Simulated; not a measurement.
**Quick settings and what they miss: KSr3 (P1, 4 atoms in the cell)**

Self-consistent single point.

```
CELL_PARAMETERS angstrom
     -3.03010     3.03010     6.34567
      3.03010    -3.03010     6.34567
      3.03010     3.03010    -6.34567
ATOMIC_POSITIONS crystal
  K  0.98854 0.00649 0.99268
  Sr 0.74680 0.26154 0.49946
  Sr 0.25655 0.74948 0.50922
  Sr 0.50812 0.48249 0.99864
```

Method: PBEsol, default PAW files made with PBE (plane waves).

Base settings: basis.ecutwfc = 420 eV; kpoints.mp_grid.grid = 5 5 7; kpoints.mp_grid.shift = 0.5 0.5 0.5; hamiltonian.xc = pbesol; hamiltonian.pseudopotentials = {kind: paw} (the program's default PAW files); scf.occupations.method = gaussian; scf.occupations.width = 0.136 eV.

Tight run (finer mesh or higher cutoff; not a proven limit): basis.ecutwfc: 420 eV → 590 eV; kpoints.mp_grid.grid: 5 5 7 → 7 7 10; scf.convergence.dr2_threshold: default (1e-07 eV) → 1e-09 eV. It gave Fermi level (on the code's own zero) 4.08 eV; pressure -0.44 GPa; largest force (vector length) 0.225 eV/Å.

Quick runs, as changes from the base:
- A: the base itself
- B: basis.ecutwfc: 420 eV → 250 eV; kpoints.mp_grid.grid: 5 5 7 → 3 3 3
- C: basis.ecutwfc: 420 eV → 250 eV; kpoints.mp_grid.grid: 5 5 7 → 1 1 1
- D: basis.ecutwfc: 420 eV → 210 eV; kpoints.mp_grid.grid: 5 5 7 → 2 2 2
- E: basis.ecutwfc: 420 eV → 335 eV; kpoints.mp_grid.grid: 5 5 7 → 2 2 2; scf.occupations.method: gaussian → cold; scf.occupations.width: 0.136 eV → 0.272 eV
- F: basis.ecutwfc: 420 eV → 295 eV; kpoints.mp_grid.grid: 5 5 7 → 4 4 4; scf.convergence.dr2_threshold: default (1e-07 eV) → 0.0001 eV

Energies are extrapolated to zero smearing width, which holds to low order in the width alone.

The count of work is k-points × plane waves × bands × iterations; it is no time. 

Pressures in the table are the program's without its Pulay estimate, at a fixed set of plane waves; the tight run's value above holds the estimate.

The starting cell comes from a database of computed structures (which also holds hypothetical and non-ambient phases and stackings), without a prior relaxation at this level. Its atoms were displaced at random from the sites of space group no. 139.

```tsv
run	energy less tight (meV/atom)	pressure less tight (GPa)	largest miss in a force vector (eV/Å)	count of work / tight
A	1.3	0.00	0.001	0.17
B	60.4	-1.29	0.002	0.012
C	-343.3	-3.97	0.038	0.0010
D	261.2	-5.63	0.012	0.0027
E	-92.0	-0.30	0.009	0.0054
F	12.8	-0.15	0.003	0.031
```

Among the runs at the tight run's level, the energy misses run from 1.3 to 343.3 meV/atom.

Keys are those of the program.
